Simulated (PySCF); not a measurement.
Gas-phase reaction: 2 AlCl₂F + F₂ = 2 AlClF₂ + 2 Cl

Energies from PySCF (xtb for GFN2), thermal terms from the rigid-rotor harmonic-oscillator model, ideal gas at 1 bar. Table values come from the NASA 1993 polynomials. † marks an energy on the PBE0/def2-TZVP geometry and frequencies; other levels use their own. Open shells (unrestricted): Cl (multiplicity 2); the rest are closed-shell singlets. GFN2 has no spin-polarisation term. Spin-orbit splitting is ignored; it lowers the true energy and changes the entropy of Cl. B3LYP is the form with VWN-RPA correlation. The table's entry may be an old estimate for AlCl₂F, AlClF₂ (not checked at source).

```json
[
 {"level": "table", "ΔH°(298 K), kJ": "-174.1"},
 {"level": "B3LYP/def2-TZVP†", "ΔH°(298 K), kJ": "(withheld)"},
 {"level": "GFN2-xTB", "ΔH°(298 K), kJ": "-79.7"},
 {"level": "PBE0/def2-QZVP†", "ΔH°(298 K), kJ": "(withheld)"},
 {"level": "PBE0/def2-SVP†", "ΔH°(298 K), kJ": "(withheld)"},
 {"level": "ωB97M-V/def2-TZVP†", "ΔH°(298 K), kJ": "-146.5"}
]
```

Question: Complete the blanks.

Answer: 
- B3LYP/def2-TZVP†, ΔH°(298 K), kJ: -178.2
- PBE0/def2-QZVP†, ΔH°(298 K), kJ: -154.5
- PBE0/def2-SVP†, ΔH°(298 K), kJ: -128.0
